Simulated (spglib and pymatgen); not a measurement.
## Sr2Cu(IO)2: a form to analyse

Given:

```
CELL_PARAMETERS angstrom
     -2.02962     2.02962    10.34211
      2.02962    -2.02962    10.34211
      2.02962     2.02962   -10.34211
ATOMIC_POSITIONS crystal
  Sr 0.41873 0.41873 0.00000
  Sr 0.58127 0.58127 0.00000
  Cu 0.00000 0.00000 0.00000
  I  0.16654 0.16654 0.00000
  I  0.83346 0.83346 0.00000
  O  0.00000 0.50000 0.50000
  O  0.50000 0.00000 0.50000
```

### Question
Determine the space group and list the independent atoms.

### Answer
Tetragonal, point group 4/mmm, Pearson symbol tI14; the primitive cell holds 7 atoms. Sites, in one of the equivalent choices of origin:

Space group I4/mmm (No. 139); a = 4.059 Å, b = 4.059 Å, c = 20.684 Å, α = 90.00°, β = 90.00°, γ = 90.00°

```tsv
atom	site	symmetry	x	y	z
Sr	4e	4mm	0.0000	0.0000	0.4187
Cu	2a	4/mmm	0.0000	0.0000	0.0000
I	4e	4mm	0.0000	0.0000	0.1665
O	4c	mmm.	0.0000	0.5000	0.0000
```

The structure is the DFT-relaxed one (GGA, GGA+U or r2SCAN) of Materials Project entry mp-549487. By spglib and pymatgen, symprec 0.01 Å.
